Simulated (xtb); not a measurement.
C4H5BO2, SMILES C=CB1OC=CO1. All values are semi-empirical tight-binding results from xtb (GFN2-xTB unless named), good for trends rather than for accurate numbers. The structure is a stationary point at GFN2-xTB. The structure was generated by enumeration, and PubChem lists no compound with its InChIKey, so it may never have been made. Other conformers were not sampled.

Optimised geometry:

```xyz
12

C     -0.3486    -2.7051     0.0000
C      0.5596    -1.7358     0.0000
B      0.2215    -0.2210     0.0000
O     -1.0464     0.3298     0.0000
C     -0.8697     1.6722     0.0000
C      0.4403     1.9537     0.0000
O      1.1517     0.8012     0.0000
H     -1.4020    -2.4796     0.0000
H     -0.0809    -3.7497     0.0000
H      1.6078    -2.0082     0.0000
H     -1.7366     2.3015     0.0000
H      0.9729     2.8833     0.0000
```

Computed properties:
| Quantity | Result |
|---|---|
| point group as xtb finds it | Cs |
| orbital gap | 4.07 eV |
| dipole moment | 0.97 D |
| zero-point energy | 54.0 kcal/mol |
| G − E(el) at 298.15 K (modified RRHO) | 34.9 kcal/mol |
| static polarisability (D4 model) | 65.2 bohr³ |
| solvation energy, GFN2-xTB/ALPB(water) | -0.9 kcal/mol |
| solvation energy, GFN2-xTB/ALPB(benzene) | -5.6 kcal/mol |

Computed IR lines (harmonic; lines under 4 % of the strongest left out, lines within 3 cm⁻¹ merged):
ν (cm⁻¹): 693 (s), 801 (w), 864 (w), 925 (w), 985 (m), 1038 (m), 1060 (w), 1075 (s), 1163 (m), 1241 (s), 1264 (vs), 1301 (s), 1410 (w), 1663 (w), 3052 (m), 3089 (m), 3121 (m), 3179 (w) (against the strongest line: vs over 80 %, s over 45 %, m over 15 %, w over 4 %, vw less)

Computed atomic charges and the Wiberg bond orders between heavy atoms:
charges (e) C1 -0.07, C2 -0.11, B3 0.41, O4 -0.30, C5 0.06, C6 0.06, O7 -0.30, H8 0.05, H9 0.05, H10 0.05, H11 0.06, H12 0.06. Bond orders C1–C2 1.95, C2–B3 1.03, B3–O4 1.11, O4–C5 1.10, C5–C6 1.72, B3–O7 1.11, C6–O7 1.10.
